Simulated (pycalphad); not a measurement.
Source of the numbers: pycalphad with the COST 507 light-alloy database (1999); pressure 1 atm. No gas phase is included, though pure Al would boil below 2777 °C. The database dates from 1999; later assessments differ in places, in temperatures and in the compounds included. Kinetics are ignored, which matters at the lower temperatures.

Question: How does the equilibrium phase assembly of Al-58.22W (wt.%) change on cooling from 2777 °C to 227 °C?

Answer: 
```csv
T (°C),phases above,phases below
1373.6,liquid,AL77W23 + liquid
1331.0,AL77W23 + liquid,AL4W + liquid
876.5,AL4W + liquid,AL4W + AL5W
```
Changes were sought between steps of 75 K, so a narrower field can be missed.

Database names, with the compositions (at.%) that they take in these runs: AL77W23: Al 77 W 23; AL4W: Al 80 W 20; AL5W: Al 83 W 17.
